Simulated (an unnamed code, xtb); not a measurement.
Final energies of [Si(Me)Cl3]+, multiplicity 2 in kcal/mol relative to the start "ligands placed rigidly round Si2: trigonal monopyramidal", each level at its own relaxed geometry (xtb for GFN2-xTB, else the unnamed code in def2-TZVP; the unnamed code runs unrestricted). A star marks a level that ends at another structure (bonds, symmetry or shape) than PBE0. An optimiser finds the nearest stationary point, so a lower structure may exist.

GFN2-xTB has no spin polarisation.

The structure taken as zero, at PBE0/def2-TZVP:

```xyz
8

C      0.0000     0.0000     1.1505
Si     0.0000     0.0000    -1.0033
Cl     1.9460    -0.0412    -1.3778
Cl    -0.9373     1.7058    -1.3778
Cl    -1.0087    -1.6647    -1.3778
H      0.5172    -0.9411     1.3288
H      0.5564     0.9185     1.3288
H     -1.0736     0.0226     1.3287
```
Charge +1, spin multiplicity 2.

Some of these ends are very flat (a mode under 20 cm⁻¹), so their symmetry is not resolved and earns no star.

```json
[
 {"start": "ligands placed rigidly round Si2: trigonal monopyramidal", "ends at PBE0 as": "same bonds, four-coordinate with largest angles of 117° and 117° (C3v)", "GFN2-xTB": "0.0", "PBE": "0.0", "PBE0": "0.0"},
 {"start": "seesaw, trans Cl/Cl", "ends at PBE0 as": "same bonds, four-coordinate with largest angles of 119° and 115° (Cs); against the zero: C–Si 1.82 against 2.15 Å; Cl–Si 1.98/2.11 against 1.98 Å; sorted bond angles differing by up to 38°; Cl–Si–C–H torsions 44/59/77° against 60°, perhaps another electronic state", "GFN2-xTB": "0.0*", "PBE": "3.6*", "PBE0": "3.9"},
 {"start": "ligands placed rigidly round Si2: seesaw", "ends at PBE0 as": "same bonds, four-coordinate with largest angles of 119° and 115° (Cs); against the zero: C–Si 1.82 against 2.15 Å; Cl–Si 1.98/2.11 against 1.98 Å; sorted bond angles differing by up to 38°; Cl–Si–C–H torsions 44/59/77° against 60°, perhaps another electronic state", "GFN2-xTB": "0.0*", "PBE": "2.7", "PBE0": "3.9"}
]
```

* seesaw, trans Cl/Cl, GFN2-xTB: same bonds, four-coordinate with largest angles of 116° and 116° (C3v); against PBE0: C–Si 2.02 against 1.82 Å; Cl–Si 1.99 against 1.98/2.11 Å; sorted bond angles differing by up to 38°; Cl–Si–C–H torsions 60° against 44/59/77°, perhaps another electronic state.
* seesaw, trans Cl/Cl, PBE: same bonds, four-coordinate with largest angles of 115° and 115° (C3v); against PBE0: Cl–Si 2.07 against 1.98/2.11 Å; sorted bond angles differing by up to 24°; Cl–Si–C–H torsions 59/60/61° against 44/59/77°, perhaps another electronic state.
* ligands placed rigidly round Si2: seesaw, GFN2-xTB: same bonds, four-coordinate with largest angles of 116° and 116° (C3v); against PBE0: C–Si 2.02 against 1.82 Å; Cl–Si 1.99 against 1.98/2.11 Å; sorted bond angles differing by up to 38°; Cl–Si–C–H torsions 60° against 44/59/77°, perhaps another electronic state.
